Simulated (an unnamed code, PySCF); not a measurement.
Reaction (SMILES): Cc1cccc(C)n1 + 7 C (CH4) + N (NH3) → 2 C=C (C2H4) + C=N (CH3N) + 4 CC (C2H6) [ethane] + CN (CH5N) [methanamine]
Geometries: B3LYP-D3(BJ)/def2-TZVP minima from the unnamed code. Frequencies are from the unnamed code or PySCF. Unstable Hartree-Fock reference: Cc1cccc(C)n1.

Quantity: bond separation energy (0 K, with B3LYP-D3(BJ) harmonic zero-point energies), in kJ/mol. Valence correlation only, unless marked. Spin-orbit coupling is left out. No relativistic terms. Basis-set limits of correlation are two-point, X^-3; Hartree-Fock from the larger set. [CCSD(T)-MP2]/basis is that difference in the basis named.

| level | program | bond separation energy (kJ/mol) | minus last row |
|---|---|---|---|
| HF/cc-pVDZ | unnamed code | 318.2 | -36.4 |
| HF/cc-pVTZ | unnamed code | 317.9 | -36.7 |
| PBE/def2-TZVPD | unnamed code | 369.2 | 14.6 |
| r2SCAN/def2-TZVPD | unnamed code | 390.6 | 36.0 |
| B3LYP-D4/def2-TZVPD | unnamed code + dftd4 | 372.2 | 17.6 |
| r2SCANh-D4/def2-TZVPD | unnamed code + dftd4 | 391.3 | 36.7 |
| LC-wPBE-D4/def2-TZVPD | unnamed code + dftd4 | 367.1 | 12.5 |
| SCS-MP2/aug-cc-pVDZ | unnamed code | 351.4 | -3.2 |
| SCS-MP2/cc-pwCVTZ | unnamed code | 361.7 | 7.1 |
| CCSD/6-31G* | unnamed code | 340.8 | -13.8 |
| CCSD/cc-pVDZ | unnamed code | 323.1 | -31.5 |
| CCSD(T)/6-31G | unnamed code | 349.6 | -5.0 |
| CCSD(T)/6-31G* | unnamed code | 356.9 | 2.3 |
| CCSD(T)/cc-pVTZ | unnamed code | 351.4 | -3.2 |
| RI-MP2/CBS(cc-pVTZ,cc-pVQZ)+[CCSD(T)-MP2]/cc-pVTZ | unnamed code | 354.6 | 0.0 |
